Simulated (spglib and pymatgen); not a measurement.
```cif
data_F18Rb6Sn6
_chemical_formula_sum 'Rb6 Sn6 F18'
_space_group_name_H-M_alt 'R-3 :H'
_space_group_IT_number 148
_space_group_name_Hall '-R 3'
_cell_length_a 6.76070
_cell_length_b 6.76070
_cell_length_c 15.67746
_cell_angle_alpha 90.000
_cell_angle_beta 90.000
_cell_angle_gamma 120.000
loop_
_atom_site_label
_atom_site_type_symbol
_atom_site_symmetry_multiplicity
_atom_site_Wyckoff_symbol
_atom_site_fract_x
_atom_site_fract_y
_atom_site_fract_z
_atom_site_occupancy
Rb1 Rb 6 c 0.00000 0.00000 0.12449 1
Sn1 Sn 6 c 0.00000 0.00000 0.36252 1
F1 F 18 f 0.25025 0.02642 0.27688 1
```

**Question.** With the formal charges Rb +1, Sn +2, F -1, give the electrostatic site potentials and the Ewald energy per formula unit.

**Answer.** Ewald energy -37.53 eV per RbSnF3 (-3621 kJ/mol). Potentials: Rb (6c) -9.51 V, Sn (6c) -18.60 V, F (18f) 9.45 V (zero of potential: the cell average). This is the point-charge term alone, without repulsion, polarisation or covalency.

The structure is the DFT-relaxed one (GGA, GGA+U or r2SCAN) of Materials Project entry mp-998620. Worked out with spglib and pymatgen to 0.01 Å.
